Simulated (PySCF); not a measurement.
The scaffold HS-X carries different groups X. Isolated molecules, 0 K electronic values unless said otherwise. One relaxed conformer stands for each flexible species; it need not be the lowest. Strings in code marks are SMILES.

The numbers are results of PBE-D3(BJ)/def2-TZVP // B3LYP-D3(BJ)/def2-TZVP in PySCF 2.14.0, not measurements. Excitations are Tamm–Dancoff values on a coarser integration grid. The basis has no diffuse functions, so Rydberg states are missing or too high.

| species | S1 oscillator strength | S1–T1 gap (TDA) (eV) | HOMO (eV) |
|---|---|---|---|
| X = H (`S`) | – | – | -6.19 |
| X = tert-butyl (`C(S)(C)(C)C` (C–C–S–H torsion 180°)) | … | 0.44 | … |
| X = hydroxy (`OS` (H–O–S–H torsion 91°)) | … | 0.90 | -5.75 |
| X = dimethylamino (`CN(S)C` (C–N–S–H torsion 67°)) | 0.006 | 0.52 | -5.53 |
| X = cyano (`N#CS`) | 0.000 | 0.42 | -7.05 |
| X = trifluoromethyl (`FC(F)(F)S`) | 0.000 | 0.63 | -6.85 |
| X = trimethylsilyl (`C[Si](C)(C)S` (C–Si–S–H torsion 180°)) | 0.007 | … | -5.79 |
| X = methylsulfonyl | 0.001 | … | -6.89 |

Task: What belongs in the gaps?

Result: 
- X = tert-butyl (`C(S)(C)(C)C` (C–C–S–H torsion 180°)), S1 oscillator strength: 0.004
- X = tert-butyl (`C(S)(C)(C)C` (C–C–S–H torsion 180°)), HOMO (eV): -5.45
- X = hydroxy (`OS` (H–O–S–H torsion 91°)), S1 oscillator strength: 0.001
- X = trimethylsilyl (`C[Si](C)(C)S` (C–Si–S–H torsion 180°)), S1–T1 gap (TDA) (eV): 0.35
- X = methylsulfonyl, S1–T1 gap (TDA) (eV): 0.64
